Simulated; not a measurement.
# YGe2: a form to analyse

A model phase of YGe2 is hexagonal.

Simulated powder pattern, Ag Kα, λ = 0.560885 Å (kinematic, ideal powder, no thermal factors, no anomalous dispersion; the 18 strongest lines at most, above 1 %, up to 2θ = 30°):

```csv
2θ (°),I/Imax (%)
8.25,5.4
11.80,100
14.61,61
16.54,14
16.80,5.2
18.82,28
22.14,37
23.91,27
25.45,12
26.35,10
26.79,1.2
29.47,7.3
```

**Question.** Index the lines and give the lattice centring and cell parameters.

**Answer.** Centring P, a = b = 4.411 Å, c = 3.899 Å, α = β = 90.00°, γ = 120.00°. Lines: 8.25° (0001), 11.80° (1 0 -1 1), 14.61° (1 1 -2 0), 16.54° (0002), 16.80° (1 1 -2 1), 18.82° (2 0 -2 1), 22.14° (1 1 -2 2), 23.91° (2 1 -3 1), 25.45° (3 0 -3 0), 26.35° (1 0 -1 3), 26.79° (3 0 -3 1), 29.47° (2 2 -4 0). The structure behind the pattern has space group P6/mmm (No. 191); the lines alone need not fix it.

Relaxed structure: PBE, not spin-polarised, no dispersion term. The cell is a decorated prototype, which may or may not be a known phase. (spglib and pymatgen; tolerance 0.01 Å.)
